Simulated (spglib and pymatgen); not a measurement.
Space group I4/mcm (No. 140); a = 5.832 Å, b = 5.832 Å, c = 10.664 Å, α = 90.00°, β = 90.00°, γ = 90.00°

```
atom  site  symmetry       x       y       z
----  ----  --------  ------  ------  ------
Sr      4a       422  0.0000  0.0000  0.2500
Pd      4d      m.mm  0.0000  0.5000  0.0000
F      16l       ..m  0.3304  0.1696  0.1323
```

All Pd atoms are moved by 0.15 Å along [111], the rest is kept.

Question: Give the symmetry of the changed crystal and its independent sites.

Answer: Monoclinic, point group m (order 2, from 16), Pearson symbol mS24. Geometry alone; nothing is said of energy. Sites in one of the equivalent settings:

Space group Cm (No. 8); a = 8.248 Å, b = 8.248 Å, c = 6.741 Å, α = 90.00°, β = 127.72°, γ = 90.00°

```tsv
atom	site	symmetry	x	y	z
Sr	4b	1	0.5000	0.2500	0.5000
Pd	2a	m	0.0000	0.0000	0.9777
Pd	2a	m	0.0000	0.5000	0.9777
F	2a	m	0.1981	0.5000	0.7355
F	2a	m	0.3019	0.0000	0.2645
F	4b	1	0.3677	0.1696	0.7355
F	4b	1	0.1323	0.3304	0.2645
F	2a	m	0.0373	0.0000	0.7355
F	2a	m	0.4627	0.5000	0.2645
```

Structure: Materials Project mp-12622, relaxed with DFT. Worked out with spglib and pymatgen to 0.01 Å.
